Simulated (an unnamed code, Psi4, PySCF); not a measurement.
Reaction (SMILES): c1cncc(C)c1 + 10 [H][H] (H2) -> 6 C (CH4) + N (NH3)

Quantity: energy of full hydrogenation (enthalpy at 298 K), in kcal/mol. Terms: valence correlation only; 6-311+G** with 5d; non-relativistic; spin-orbit terms left out; dispersion terms only where a functional's name holds one; 6-31G* and kin with 6d, 5d where marked. First-principles rows: single points at B3LYP-D3(BJ) geometries (unnamed code), with unscaled harmonic terms from B3LYP/6-31G* (unnamed code) at its own minima. The Hartree-Fock reference of Cc1cccnc1 is unstable towards a lower, spin-broken solution.

Measured values: Active Thermochemical Tables 1.112 (ions: stationary electron), as tabulated in the package chemicals; CRC Handbook, as tabulated in the package chemicals; they hold spin-orbit and core effects, anharmonicity. 

Value to compare with, the measured value: -143.2 kcal/mol.

```
level                            program  energy of full hydrogenation (enthalpy at 298 K) (kcal/mol)  error
------------------------  --------------  -----------------------------------------------------------  -----
HF/6-311+G**                     unnamed                                                       -170.0  -26.8
PBE/STO-3G                       unnamed                                                       -149.6   -6.4
PBE/6-31G*                       unnamed                                                       -134.2    9.0
B3LYP/3-21G                      unnamed                                                       -150.5   -7.3
B3LYP/6-31G*                     unnamed                                                       -141.4    1.8
B3LYP/6-31+G*                    unnamed                                                       -148.5   -5.3
B3LYP/def2-SVP                   unnamed                                                       -144.3   -1.1
M06-2X/6-311+G**                   PySCF                                                       -139.9    3.3
wB97X-D/6-311+G**                   Psi4                                                       -154.3  -11.1
MP2/6-311+G**                    unnamed                                                       -129.6   13.6
r2SCAN-D4/def2-TZVPD     unnamed + dftd4                                                       -139.0    4.2
B2PLYP-D3(BJ)/def2-TZVPD  unnamed + dftd3                                                       -136.1    7.1
```

Among the 10 habitual levels, HF/6-311+G** lies farthest from the measured value (-26.8 kcal/mol) and B3LYP/def2-SVP nearest (-1.1); 4 of 10 lie above it, and their mean absolute error is 8.6 kcal/mol, the median 6.8. One case shows no general order.

The levels are drawn from those run, B3LYP/6-31G* more often than the rest, none by its result; left out are runs that failed, that the program found above a lower state of the same kind, or whose <S^2> lies over 0.5 above the pure value.
